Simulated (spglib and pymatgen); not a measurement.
This cell was written in a non-standard basis with a shifted origin.

```cif
data_Eu4O14Sn4
_chemical_formula_sum 'Eu4 O14 Sn4'
_space_group_name_H-M_alt 'P 1'
_space_group_IT_number 1
_cell_length_a 12.89754
_cell_length_b 7.44640
_cell_length_c 18.23986
_cell_angle_alpha 90.000
_cell_angle_beta 19.471
_cell_angle_gamma 73.221
loop_
_space_group_symop_operation_xyz
  'x, y, z'
loop_
_atom_site_label
_atom_site_type_symbol
_atom_site_fract_x
_atom_site_fract_y
_atom_site_fract_z
_atom_site_occupancy
Eu1 Eu 0.89168 0.08011 0.01469 1
Eu2 Eu 0.89168 0.58011 0.01469 1
Eu3 Eu 0.39168 0.08011 0.01469 1
Eu4 Eu 0.39168 0.58011 0.51469 1
O1 O 0.81032 0.16147 0.93037 1
O2 O 0.97304 0.58011 0.34901 1
O3 O 0.22896 0.16147 0.26173 1
O4 O 0.39168 0.58011 0.63969 1
O5 O 0.97304 0.99875 0.34901 1
O6 O 0.97304 0.58011 0.09901 1
O7 O 0.55440 0.99875 0.76765 1
O8 O 0.39168 0.58011 0.38969 1
O9 O 0.81032 0.16147 0.68037 1
O10 O 0.81032 0.58011 0.68037 1
O11 O 0.22896 0.16147 0.51173 1
O12 O 0.55440 0.99875 0.51765 1
O13 O 0.81032 0.58011 0.93037 1
O14 O 0.97304 0.99875 0.09901 1
Sn1 Sn 0.39168 0.58011 0.01469 1
Sn2 Sn 0.89168 0.58011 0.51469 1
Sn3 Sn 0.39168 0.08011 0.51469 1
Sn4 Sn 0.89168 0.08011 0.51469 1
```

Question: Determine the space group and list the independent atoms.

Answer: Cubic, point group m-3m, Pearson symbol cF88; the primitive cell holds 22 atoms. Sites, in one of the equivalent choices of origin:

Space group Fd-3m, origin choice 1 (No. 227); a = b = c = 10.531 Å, α = β = γ = 90.00°

| atom | site | symmetry | x | y | z |
|---|---|---|---|---|---|
| Eu | 16d | .-3m | 0.6250 | 0.6250 | 0.6250 |
| Sn | 16c | .-3m | 0.1250 | 0.1250 | 0.1250 |
| O | 48f | 2.mm | 0.0000 | 0.0000 | 0.2093 |
| O | 8b | -43m | 0.5000 | 0.5000 | 0.5000 |

Structure: Materials Project mp-505306, relaxed with DFT. By spglib and pymatgen, symprec 0.01 Å.
